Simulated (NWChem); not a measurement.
CH$_{4}$O$_{4}$Si; SMILES C(O[SiH](O)O)=O

```xyz
10

O     -0.4863     2.1341    -0.2945
C      0.6559     1.7584    -0.0759
O      1.0365     0.5149     0.2169
Si    -0.0331    -0.8611     0.3978
O     -1.5522    -0.3435     0.0086
O      0.5153    -2.0838    -0.5744
H      1.5334     2.4528    -0.1019
H      0.1807    -1.3256     1.7900
H     -1.5330     0.6376    -0.1467
H      0.2411    -2.0339    -1.5075
```
Atoms are numbered in this order, from 1.

Program: NWChem. Pople sets run with spherical d functions. Medium grid unless said otherwise, to which SCAN and Minnesota functionals are sensitive. All runs use the structure optimised with PBE-D3(BJ)/def2-SVP. Hybrids' shares of exact exchange are those that their runs print; pure functionals count as 0. The functionals differ in more than this share.

```
row            share of exact exchange  orbital gap (eV)
-------------  -----------------------  ----------------
PBE/6-31G*                        0.00              5.39
MN15-L/6-31G*                     0.00              6.74
B3LYP/6-31G*                      0.20              7.68
PBE0/6-31G*                       0.25              8.25
MN15/6-31G*                       0.44              9.81
M05-2X/6-31G*                     0.56          withheld
```

Q: Fit a straight line of the last column on the one before it, predict the withheld value, and compare with the run.

A: 
1. Means of the 5 shown rows: x = 0.178, y = 7.574. Slope Σ(x − x̄)(y − ȳ)/Σ(x − x̄)² = 1.174/0.1377 = 8.527; intercept 6.056.
2. The shown rows scatter about the line by 0.429 (root mean square); the largest residual is +0.68, at MN15-L/6-31G*.
3. At x = 0.56 (M05-2X/6-31G*; beyond the shown range) the line gives 10.83.
4. The run gives 11.19, +0.36 from the line, 0.8 times the scatter.
